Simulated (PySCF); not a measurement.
Gas-phase reaction: 2 WO₂(OH)₂ + 3 O₂ → 2 WO₃ + 4 HO₂

Method: PySCF energies plus ideal-gas RRHO corrections (1 bar). † marks an energy on the PBE0/def2-TZVP geometry and frequencies. CCSD(T) freezes the core. Open shells (unrestricted): O₂ (multiplicity 3), HO₂ (multiplicity 2); the rest are closed-shell singlets. W: scalar-relativistic def2 core potential, no spin-orbit coupling. CCSD(T) isn't extrapolated to the basis-set limit. Warning, large T1 diagnostic: WO₂(OH)₂, WO₃ (CCSD(T)/def2-TZVPP†).

| level | ΔH°(298 K), kJ |
|---|---|
| CCSD(T)/def2-TZVPP† | 1223 |
| HF/def2-TZVP† | 1325 |
| M06-2X/def2-TZVP† | … |
| PBE/def2-TZVP† | … |
| PBE0/def2-SVP† | 1221 |
| LDA/def2-TZVP† | … |

What belongs in the gaps?


- M06-2X/def2-TZVP†, ΔH°(298 K), kJ: 1275
- PBE/def2-TZVP†, ΔH°(298 K), kJ: 1139
- LDA/def2-TZVP†, ΔH°(298 K), kJ: 1215
